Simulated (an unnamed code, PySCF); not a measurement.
Process, species as SMILES: OB(O)F -> O[B]F + [OH] (HO) (the B-O bond at the site shown breaks; other sites are not compared here)
Structures are relaxed separately at B3LYP-D3(BJ)/def2-TZVP in the unnamed code, one conformer each, not searched for the lowest. Frequencies are from the unnamed code or PySCF.
Geometry of the first species:
```
B
F 1 1.3381
O 1 1.3548 2 117.83
H 3 0.9623 1 113.09 2 -180.00
O 1 1.3637 2 120.52 3 180.00
H 5 0.9623 1 113.71 2 0.00
```
Charge 0, spin multiplicity 1.

Wanted: bond dissociation energy (0 K, with B3LYP-D3(BJ) harmonic zero-point energies), in kcal/mol. Cores are frozen in the correlated levels unless marked. UHF or UKS for open shells. Spin-orbit coupling is left out. Non-relativistic unless marked X2C. Basis-set limits of correlation are two-point, X^-3; Hartree-Fock from the larger set. The bracket is a focal-point correction in the basis named.

```csv
level,program,bond dissociation energy (kcal/mol),minus last row
HF/STO-3G,unnamed code,117.5,-32.2
HF/6-31G,unnamed code,108.2,-41.5
HF/cc-pwCVTZ,unnamed code,114.5,-35.2
HF/cc-pVQZ,unnamed code,113.8,-35.9
PBE-D4/def2-TZVPD,unnamed code + dftd4,144.7,-5.0
revPBE-D3(BJ)/def2-TZVPD,unnamed code + dftd3,138.5,-11.2
revPBE-D4/def2-TZVPD,unnamed code + dftd4,139.6,-10.1
revPBE/def2-TZVPD,unnamed code,136.9,-12.8
PBE0-D4/def2-TZVP,unnamed code + dftd4,144.7,-5.0
PBE0/def2-TZVP,unnamed code,144.1,-5.6
PBE0/def2-TZVPD,unnamed code,143.2,-6.5
BHLYP-D4/def2-TZVPD,unnamed code + dftd4,141.1,-8.6
r2SCAN0/def2-TZVPD,unnamed code,140.7,-9.0
HSE06-D3(BJ)/def2-TZVPD,unnamed code + dftd3,143.8,-5.9
MP2/cc-pVQZ,unnamed code,154.8,5.1
SCS-MP2/cc-pwCVTZ,unnamed code,151.2,1.5
CCSD/cc-pVQZ,unnamed code,146.4,-3.3
CCSD(T)/cc-pVTZ,unnamed code,147.6,-2.1
X2C-CCSD(T)/cc-pVTZ-DK,unnamed code,147.4,-2.3
"RI-MP2/CBS(cc-pVTZ,cc-pVQZ)+[CCSD(T)-MP2]/cc-pVDZ",unnamed code,150.3,0.6
"CCSD(T)/CBS(cc-pVTZ,cc-pVQZ)",unnamed code,149.7,0.0
```
